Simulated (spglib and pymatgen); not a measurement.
Simulated powder pattern, Cu Kα1, λ = 1.54056 Å (kinematic, ideal powder, no thermal factors, no anomalous dispersion; the 14 strongest lines at most, above 1 %, up to 2θ = 90°):

```csv
2θ (°),I/Imax (%)
20.52,9.1
33.81,23
39.88,100
41.73,44
48.57,6.6
53.25,2.3
60.49,8.9
64.59,33
71.13,30
74.93,1.8
81.12,3.9
84.79,12
86.00,18
```

To which candidate does the pattern belong?
A) TmMg, Pm-3m (No. 221), a = b = c = 3.7470 Å, α = β = γ = 90.00°
B) Tm5Ir3, P6₃/mcm (No. 193), a = b = 8.1828 Å, c = 6.0878 Å, α = β = 90.00°, γ = 120.00°
C) TmN, Fm-3m (No. 225), a = b = c = 4.7856 Å, α = β = γ = 90.00°
D) TmIr2, Fd-3m, origin choice 1 (No. 227), a = b = c = 7.4918 Å, α = β = γ = 90.00°

D, TmIr2, Fd-3m, origin choice 1 (No. 227), a = b = c = 7.4918 Å, α = β = γ = 90.00°

Other candidates: TmN, DFT-relaxed, Materials Project mp-1975; Tm5Ir3, DFT-relaxed, Materials Project mp-1208004; TmMg, DFT-relaxed, Materials Project mp-1505.

The structure is the DFT-relaxed one (GGA, GGA+U or r2SCAN) of Materials Project entry mp-30743. By spglib and pymatgen, symprec 0.01 Å.
